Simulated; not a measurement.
# Habitual settings against a tight run: W3Se2S4 (P1, 9 atoms in the cell)

Self-consistent single point.

```yaml
crystal:
  lattice:
    - [3.22621, 0.00000, 0.00000]
    - [-1.61311, 2.79398, 0.00000]
    - [0.00000, 0.00000, 29.16796]
  atoms:
    - { symbol: W, position: [0.32757, 0.68792, 0.26813] }
    - { symbol: W, position: [0.34530, 0.66445, 0.73133] }
    - { symbol: W, position: [0.67397, 0.34459, 0.49977] }
    - { symbol: Se, position: [0.32944, 0.66662, 0.55856] }
    - { symbol: Se, position: [0.32781, 0.66029, 0.44087] }
    - { symbol: S, position: [0.67730, 0.34713, 0.21577] }
    - { symbol: S, position: [0.65473, 0.32047, 0.78246] }
    - { symbol: S, position: [0.66100, 0.32682, 0.67994] }
    - { symbol: S, position: [0.66953, 0.31504, 0.32316] }
```

Method: PBEsol, PAW files made with PBE (plane waves).

Base settings: basis.ecutwfc = 420 eV; kpoints.mp_grid.grid = 7 7 1; hamiltonian.xc = pbesol; hamiltonian.pseudopotentials = {kind: paw} (the program's default PAW files); scf.occupations.method = gaussian; scf.occupations.width = 0.01 eV.

Tight run (finer mesh or higher cutoff; not a proven limit): basis.ecutwfc: 420 eV → 590 eV; kpoints.mp_grid.grid: 7 7 1 → 10 10 2; scf.convergence.dr2_threshold: default (1e-07 eV) → 1e-09 eV. It gave top of the valence band (on the code's own zero) 5.53 eV; gap on the k-point mesh 0.96 eV; pressure -1.38 GPa; largest force (vector length) 2.126 eV/Å.

Quick runs, as changes from the base:
- A: the base itself
- B: basis.ecutwfc: 420 eV → 295 eV; kpoints.mp_grid.grid: 7 7 1 → 4 4 4; kpoints.mp_grid.shift: default → 0.5 0.5 0.5; scf.convergence.dr2_threshold: default (1e-07 eV) → 0.001 eV
- C: kpoints.mp_grid.grid: 7 7 1 → 4 4 4; kpoints.mp_grid.shift: default → 0.5 0.5 0.5

Gaps are read on each run's own mesh, which may miss the band edges.

The count of work is k-points × plane waves × bands × iterations; it is no time. Core times come from one kind of shared machine and are given to one figure; runs under 30 s give none.

Pressures in the table are the program's without its Pulay estimate, at a fixed set of plane waves; the tight run's value above holds the estimate.

The starting cell comes from a database of computed structures (which also holds hypothetical and non-ambient phases and stackings), without a prior relaxation at this level. Its atoms were displaced at random from the sites of space group no. 187. Spin-orbit coupling is off. In the base run, forces exceed 1 eV/Å.

| run | energy less tight (meV/atom) | pressure less tight (GPa) | largest miss in a force vector (eV/Å) | gap on the mesh less tight (eV) | count of work / tight | core time / tight (rough) |
|---|---|---|---|---|---|---|
| A | 0.7 | -0.02 | 0.001 | 0.271 | 0.12 | 0.1 |
| B | 40.0 | -1.56 | 0.064 | 0.125 | 0.042 | 0.08 |
| C | 6.6 | 0.05 | 0.067 | 0.124 | 0.15 | 0.2 |

Among the runs at the tight run's level, the energy misses run from 0.7 to 40.0 meV/atom.

Left out of this page: 1 run of the series stopped by limits of time or memory; 2 runs of the series outside the window shown, repeating another row's setting, or not comparable.

Keys are those of the program.
